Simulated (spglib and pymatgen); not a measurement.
Pr2NiPtO6: monoclinic, a = 5.5160 Å, b = 5.8050 Å, c = 9.6198 Å, α = 90.00°, β = 124.92°, γ = 90.00°.

**Question.** Give the spacings of the planes (120) and (1 -1 2) and the angle between them.

**Answer.** d(120) = 2.443 Å, d(1 -1 2) = 2.198 Å, angle between normals 83.3°; both lie in the zone [4 -2 -3].

**Question.** Give the spacings of the planes (-2 2 3) and (-2 3 -1) and the angle between them.

**Answer.** d(-2 2 3) = 1.938 Å, d(-2 3 -1) = 1.357 Å, angle between normals 46.6°; both lie in the zone [-11 -8 -2].

**Question.** Compute d for (221) and (011) and their interplanar angle.

**Answer.** d(221) = 1.592 Å, d(011) = 4.675 Å, angle between normals 36.8°; both lie in the zone [1 -2 2].

Structure: Materials Project mp-1209764, relaxed with DFT. (spglib and pymatgen; tolerance 0.01 Å.)
